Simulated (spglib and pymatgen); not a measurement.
Total pair distribution g(r) of the ideal crystal, all pairs weighted alike, broadened by a Gaussian of σ = 0.08 Å:

```json
[
 {"r (Å)": "1.0", "g(r)": "0.00"},
 {"r (Å)": "1.1", "g(r)": "0.03"},
 {"r (Å)": "1.2", "g(r)": "0.59"},
 {"r (Å)": "1.3", "g(r)": "2.27"},
 {"r (Å)": "1.4", "g(r)": "1.88"},
 {"r (Å)": "1.5", "g(r)": "0.33"},
 {"r (Å)": "1.6", "g(r)": "0.01"},
 {"r (Å)": "1.7", "g(r)": "0.00"},
 {"r (Å)": "1.8", "g(r)": "0.00"},
 {"r (Å)": "1.9", "g(r)": "0.00"},
 {"r (Å)": "2.0", "g(r)": "0.00"},
 {"r (Å)": "2.1", "g(r)": "0.01"},
 {"r (Å)": "2.2", "g(r)": "0.19"},
 {"r (Å)": "2.3", "g(r)": "1.16"},
 {"r (Å)": "2.4", "g(r)": "1.92"},
 {"r (Å)": "2.5", "g(r)": "1.29"},
 {"r (Å)": "2.6", "g(r)": "0.88"},
 {"r (Å)": "2.7", "g(r)": "0.58"},
 {"r (Å)": "2.8", "g(r)": "0.76"},
 {"r (Å)": "2.9", "g(r)": "1.36"},
 {"r (Å)": "3.0", "g(r)": "1.33"},
 {"r (Å)": "3.1", "g(r)": "0.91"},
 {"r (Å)": "3.2", "g(r)": "0.36"},
 {"r (Å)": "3.3", "g(r)": "0.48"},
 {"r (Å)": "3.4", "g(r)": "1.46"},
 {"r (Å)": "3.5", "g(r)": "1.82"},
 {"r (Å)": "3.6", "g(r)": "1.71"},
 {"r (Å)": "3.7", "g(r)": "1.25"},
 {"r (Å)": "3.8", "g(r)": "1.03"},
 {"r (Å)": "3.9", "g(r)": "1.24"},
 {"r (Å)": "4.0", "g(r)": "1.30"},
 {"r (Å)": "4.1", "g(r)": "1.41"},
 {"r (Å)": "4.2", "g(r)": "1.09"},
 {"r (Å)": "4.3", "g(r)": "0.63"},
 {"r (Å)": "4.4", "g(r)": "0.68"},
 {"r (Å)": "4.5", "g(r)": "0.96"},
 {"r (Å)": "4.6", "g(r)": "1.16"},
 {"r (Å)": "4.7", "g(r)": "1.14"},
 {"r (Å)": "4.8", "g(r)": "0.97"},
 {"r (Å)": "4.9", "g(r)": "0.84"},
 {"r (Å)": "5.0", "g(r)": "0.74"},
 {"r (Å)": "5.1", "g(r)": "0.57"},
 {"r (Å)": "5.2", "g(r)": "0.89"},
 {"r (Å)": "5.3", "g(r)": "1.10"},
 {"r (Å)": "5.4", "g(r)": "0.76"},
 {"r (Å)": "5.5", "g(r)": "0.70"},
 {"r (Å)": "5.6", "g(r)": "0.84"},
 {"r (Å)": "5.7", "g(r)": "1.00"},
 {"r (Å)": "5.8", "g(r)": "0.80"},
 {"r (Å)": "5.9", "g(r)": "0.80"},
 {"r (Å)": "6.0", "g(r)": "0.85"}
]
```

Problem. Pick the candidate that matches the pair distribution.
A. CaB2H10N2, C2 (No. 5), a = 9.0599 Å, b = 4.4725 Å, c = 6.3537 Å, α = γ = 90.00°, β = 93.43°
B. Ca2BN2Cl, Pnma (No. 62), a = 11.7307 Å, b = 3.9204 Å, c = 9.0446 Å, α = β = γ = 90.00°
C. Sr2BN2Cl, Pnma (No. 62), a = 12.5395 Å, b = 4.2034 Å, c = 9.2810 Å, α = β = γ = 90.00°
D. Ca2BClO3, P2₁/c (No. 14), a = 3.9837 Å, b = 8.7536 Å, c = 12.5166 Å, α = γ = 90.00°, β = 100.32°

Solution. B, Ca2BN2Cl, Pnma (No. 62), a = 11.7307 Å, b = 3.9204 Å, c = 9.0446 Å, α = β = γ = 90.00°

Other candidates: CaB2H10N2, DFT-relaxed, Materials Project mp-1103502; Ca2BClO3, DFT-relaxed, Materials Project mp-554263; Sr2BN2Cl, DFT-relaxed, Materials Project mp-23131.

Structure: Materials Project mp-23632, relaxed with DFT. Worked out with spglib and pymatgen to 0.01 Å.
